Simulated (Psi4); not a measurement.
C3H8O, charge +1, doublet, at a GFN2-xTB geometry (a state made from the parent by changing its charge; the spin is typed, not shown lowest); R2SCAN/cc-pVDZ (Psi4 1.11).

Input for Psi4:
```
memory 2 GB

molecule mol {
1 2
  C    -1.116861    0.914490   -0.182673
  C    -0.006005   -0.105539   -0.230221
  C     1.421784    0.380144    0.025257
  O    -0.230049   -1.293251    0.385200
  H    -0.857331    1.808543   -0.743132
  H    -1.302693    1.200901    0.858247
  H    -2.061505    0.522876   -0.565910
  H     0.102490   -0.343248   -1.335715
  H     1.487976    0.654811    1.083730
  H     2.153720   -0.414391   -0.123320
  H     1.671464    1.234952   -0.595177
  H    -1.147241   -1.453003    0.665500
}

set basis cc-pvdz
set reference uks
set scf_type pk
set puream true
set d_convergence 1e-8
set dft_radial_points 99
set dft_spherical_points 590

energy('r2scan')
print_variables()
```

What the program printed (banner, timings and long lists left out):

```
   => Loading Basis Set <=

    Name: CC-PVDZ
    Role: ORBITAL
    Keyword: BASIS

         ---------------------------------------------------------
                                   SCF
               by Justin Turney, Rob Parrish, Andy Simmonett
                          and Daniel G. A. Smith
                              UKS Reference
         ---------------------------------------------------------

  ==> Geometry <==

    Molecular point group: c1
    Full point group: C1

    Geometry (in Angstrom), charge = 1, multiplicity = 2:

       Center              X                  Y                   Z               Mass
    ------------   -----------------  -----------------  -----------------  -----------------
         C           -1.116105869257     0.967434726465    -0.195126164830    12.000000000000
         C           -0.005249869257    -0.052594273535    -0.242674164830    12.000000000000
         C            1.422539130743     0.433088726465     0.012803835170    12.000000000000
         O           -0.229293869257    -1.240306273535     0.372746835170    15.994914619570
         H           -0.856575869257     1.861487726465    -0.755585164830     1.007825032230
         H           -1.301937869257     1.253845726465     0.845793835170     1.007825032230
         H           -2.060749869257     0.575820726465    -0.578363164830     1.007825032230
         H            0.103245130743    -0.290303273535    -1.348168164830     1.007825032230
         H            1.488731130743     0.707755726465     1.071276835170     1.007825032230
         H            2.154475130743    -0.361446273535    -0.135773164830     1.007825032230
         H            1.672219130743     1.287896726465    -0.607630164830     1.007825032230
         H           -1.146485869257    -1.400058273535     0.653046835170     1.007825032230

  Running in c1 symmetry.

  Rotational constants: A =      0.29947  B =      0.26175  C =      0.15537 [cm^-1]
  Rotational constants: A =   8977.94763  B =   7847.01964  C =   4657.93209 [MHz]
  Nuclear repulsion =  135.322874871805652

  Charge       = 1
  Multiplicity = 2
  Electrons    = 33
  Nalpha       = 17
  Nbeta        = 16

  ==> Algorithm <==

  SCF Algorithm Type is PK.
  DIIS enabled.
  MOM disabled.
  Fractional occupation disabled.
  Guess Type is SAD.
  Energy threshold   = 1.00e-06
  Density threshold  = 1.00e-08
  Integral threshold = 1.00e-12

  ==> Primary Basis <==

  Basis Set: CC-PVDZ
    Blend: CC-PVDZ
    Number of shells: 48
    Number of basis functions: 96
    Number of Cartesian functions: 100
    Spherical Harmonics?: true
    Max angular momentum: 2

  ==> DFT Potential <==

   => LibXC <=

    Version 7.1.2
    S. Lehtola, C. Steigemann, M. J. T. Oliveira, and M. A. L. Marques,  SoftwareX 7, 1–5 (2018) (10.1016/j.softx.2017.11.002)

   => Composite Functional: R2SCAN <=

    r2SCAN Meta-GGA XC Functional  (0.1021/acs.jpclett.0c02405)
    J. W. Furness, A. D. Kaplan, J. Ning, J. P. Perdew, J. Sun  J. Phys. Chem. Lett.  11, 8208–8215, 2020

    Deriv               =              1
    GGA                 =           TRUE
    Meta                =           TRUE

    Exchange Hybrid     =          FALSE
    MP2 Hybrid          =          FALSE

   => Exchange Functionals <=

    1.0000   XC_MGGA_X_R2SCAN

   => Correlation Functionals <=

    1.0000   XC_MGGA_C_R2SCAN

   => LibXC Density Thresholds  <==

    XC_MGGA_C_R2SCAN:  1.00E-15
    XC_MGGA_X_R2SCAN:  1.00E-11

   => Molecular Quadrature <=

    Radial Scheme          =       TREUTLER
    Pruning Scheme         =           NONE
    Nuclear Scheme         =       TREUTLER

    Blocking Scheme        =         OCTREE
    BS radius alpha        =              1
    Pruning alpha          =              1
    Radial Points          =             99
    Spherical Points       =            590
    Total Points           =         656729
    Total Blocks           =           4635
    Max Points             =            256
    Max Functions          =             96
    Weights Tolerance      =       1.00E-15

  ==> Integral Setup <==

  Using in-core PK algorithm.
   Calculation information:
      Number of atoms:                  12
      Number of AO shells:              48
      Number of primitives:            128
      Number of atomic orbitals:       100
      Number of basis functions:        96

      Integral cutoff                 1.00e-12
      Number of threads:                 1

  Performing in-core PK
  Using 21682992 doubles for integral storage.
  We computed 689656 shell quartets total.
  Whereas there are 692076 unique shell quartets.

  ==> DiskJK: Disk-Based J/K Matrices <==

    J tasked:                  Yes
    K tasked:                   No
    wK tasked:                  No
    Schwarz Cutoff:          1E-12

  Minimum eigenvalue in the overlap matrix is 4.5837947696E-03.
  Reciprocal condition number of the overlap matrix is 7.7976459461E-04.
    Using symmetric orthogonalization.

  ==> Pre-Iterations <==

  SCF Guess: Superposition of Atomic Densities via on-the-fly atomic UHF (no occupation information).

   -------------------------
    Irrep   Nso     Nmo
   -------------------------
     A         96      96
   -------------------------
    Total      96      96
   -------------------------

  ==> Iterations <==

                        Total Energy        Delta E     RMS |[F,P]|

   @UKS iter SAD:  -193.72883548144534   -1.93729e+02   0.00000e+00
   @UKS iter   1:  -193.59100767448913    1.37828e-01   7.90378e-03 ADIIS/DIIS
   @UKS iter   2:  -193.33872317021684    2.52285e-01   1.00710e-02 ADIIS/DIIS
   @UKS iter   3:  -193.82918075637841   -4.90458e-01   4.00072e-03 ADIIS/DIIS
   @UKS iter   4:  -193.88834246365187   -5.91617e-02   1.38858e-03 ADIIS/DIIS
   @UKS iter   5:  -193.89566738420646   -7.32492e-03   2.81095e-04 ADIIS/DIIS
   @UKS iter   6:  -193.89604768814246   -3.80304e-04   1.26937e-04 ADIIS/DIIS
   @UKS iter   7:  -193.89611741826724   -6.97301e-05   5.21996e-05 DIIS
   @UKS iter   8:  -193.89612988392665   -1.24657e-05   1.68660e-05 DIIS
   @UKS iter   9:  -193.89613124705028   -1.36312e-06   2.28820e-06 DIIS
   @UKS iter  10:  -193.89613128392898   -3.68787e-08   7.08471e-07 DIIS
   @UKS iter  11:  -193.89613128656597   -2.63699e-09   3.89419e-07 DIIS
   @UKS iter  12:  -193.89613128727910   -7.13129e-10   1.63082e-07 DIIS
   @UKS iter  13:  -193.89613128741033   -1.31223e-10   3.40260e-08 DIIS
   @UKS iter  14:  -193.89613128741763   -7.30438e-12   1.41227e-08 DIIS
   @UKS iter  15:  -193.89613128741883   -1.19371e-12   7.32213e-09 DIIS
  Energy and wave function converged.

  ==> Post-Iterations <==

   Electrons on quadrature grid:
      Nalpha   =   16.9999987461 ; deviation = -1.254e-06
      Nbeta    =   15.9999987259 ; deviation = -1.274e-06
      Ntotal   =   32.9999974720 ; deviation = -2.528e-06

   @Spin Contamination Metric:   4.280095718E-03
   @S^2 Expected:                7.500000000E-01
   @S^2 Observed:                7.542800957E-01
   @S   Expected:                5.000000000E-01
   @S   Observed:                5.000000000E-01

    Orbital Energies [Eh]
    ---------------------

    Alpha Occupied:

[...]
    Alpha Virtual:

[...]
      96A      3.500835

    Beta Occupied:

[...]
      16A     -0.541444

    Beta Virtual:

[...]
    Final Occupation by Irrep:
              A
    DOCC [    16 ]
    SOCC [     1 ]
    NA   [    17 ]
    NB   [    16 ]

  @UKS Final Energy:  -193.89613128741883

   => Energetics <=

    Nuclear Repulsion Energy =            135.3228748718056522
    One-Electron Energy =                -521.7497481246434745
    Two-Electron Energy =                 219.9644661502217104
    DFT Exchange-Correlation Energy =     -27.4337241848027169
    Empirical Dispersion Energy =           0.0000000000000000
    VV10 Nonlocal Energy =                  0.0000000000000000
    Total Energy =                       -193.8961312874188252

  UHF NO Occupations:
  HONO-2 :   15  A 1.9996772
  HONO-1 :   16  A 1.9987247
  HONO-0 :   17  A 1.0000000
  LUNO+0 :   18  A 0.0012753
  LUNO+1 :   19  A 0.0003228
  LUNO+2 :   20  A 0.0001762
  LUNO+3 :   21  A 0.0001203

Computation Completed

Properties will be evaluated at   0.000000,   0.000000,   0.000000 [a0]

Properties computed using the SCF density matrix

 Multipole Moments:

 ------------------------------------------------------------------------------------
     Multipole            Electronic (a.u.)      Nuclear  (a.u.)        Total (a.u.)
 ------------------------------------------------------------------------------------

 L = 1.  Multiply by 2.5417464519 to convert [e a0] to [Debye]
 Dipole X            :         -0.5209961            0.0485101           -0.4724860
 Dipole Y            :         -3.3080176            3.4017408            0.0937232
 Dipole Z            :          0.6445314           -0.8001225           -0.1555911
 Magnitude           :                                                    0.5061973

 ------------------------------------------------------------------------------------

  Variable Map:
  ----------------------------------------------------------------------------
[...]
  Array Variable Map:
  ----------------------------------------------------------------------------
[...]
[...]
```
